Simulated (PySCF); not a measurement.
Gas-phase reaction: SnI4 + SnBr2 → Br2 + 2 SnI2

Computed with PySCF (xtb for GFN2) and rigid-rotor harmonic-oscillator thermochemistry at 1 bar. † marks an energy on the PBE0/def2-TZVP geometry and frequencies; other levels use their own. CCSD(T) freezes the core. All species are closed-shell singlets. I, Sn: scalar-relativistic def2 core potential, no spin-orbit coupling. Br: all electrons, no relativistic terms. CCSD(T) isn't extrapolated to the basis-set limit. The harmonic model lacks anharmonicity and excited electronic states, which grow with temperature; levels with a mode under 35 cm⁻¹ are left out. Soft modes under 120 cm⁻¹ make the harmonic entropy rough for SnI4, SnBr2, SnI2.

ΔH° and ΔS° at 298 K: CCSD(T)/def2-SVP† 258 kJ, 158 J/K; GFN2-xTB 46 kJ, 149 J/K; M06-2X/def2-TZVP† 268 kJ, 158 J/K; PBE0/def2-SVP† 239 kJ, 158 J/K.

**Question.** With the heat capacities included, give log10 K (1 bar) at 1000, 1200, 1400, 1800, 2500 K from CCSD(T)/def2-SVP†, GFN2-xTB, M06-2X/def2-TZVP†, PBE0/def2-SVP†.

**Answer.** 
```tsv
T (K)	CCSD(T)/def2-SVP†	GFN2-xTB	M06-2X/def2-TZVP†	PBE0/def2-SVP†
1000	-5.5	5.0	-6.1	-4.5
1200	-3.4	5.3	-3.8	-2.5
1400	-1.9	5.5	-2.2	-1.1
1800	0.2	5.8	-0.1	0.7
2500	2.1	6.0	1.9	2.5
```
